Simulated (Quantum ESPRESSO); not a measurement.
# Voltage at the next charge: Al(111), 4 layers, one monolayer of O on fcc sites against an electrode

**Set-up.** Quantum ESPRESSO 7.5, PBE, GBRV ultrasoft; ESM with bc3, a metal electrode 5.09 Å above the top atoms; cell area 7.102 Å²; ions fixed. V is the potential energy of an electron at the electrode over the slab's Fermi level, divided by e, so that it equals the work function at zero charge; positive charge removes electrons.

```
charge (e a cell)  V (V)
                0  4.814
           0.0107  6.077
           0.0213  7.334
```

**Question.** What is V at a charge of 0.0426 e, and what capacitance do the rows imply?

**Fit.** The last two rows give dV/dq = (7.334 − 6.077)/(0.0213 − 0.0107) = 118.6 V/e, so C = 1602/(7.102 × 118.6) = 1.90 µF/cm², an effective gap of 8.854/1.90 = 4.65 Å. At constant C, V = 7.334 + 118.6 × 0.0213 = 9.86 V.

**Check.** V = 9.873 V; the estimate misses by −0.01 V, 0.5 % of the step. Over the three intervals C goes 1.91, 1.90 and 1.89 µF/cm².

**Limits.** Vacuum fills the gap; a dielectric or electrolyte would change C. The slab is thin.

Measured cost of this study's runs, whether or not they are used above (Quantum ESPRESSO's pw.x, SCF, PBE, Al4O, 5 atoms, k-mesh 12×12×1, cutoff 40 Ry): 4 runs, 41 to 65 s each, on 2 MPI ranks of Arm Neoverse V2, shared host.

[Logs are printed without paths, hosts, clocks, repeated set-up lines and the standing remarks that a program may print on its own settings, such as how far it seeks lower states.]
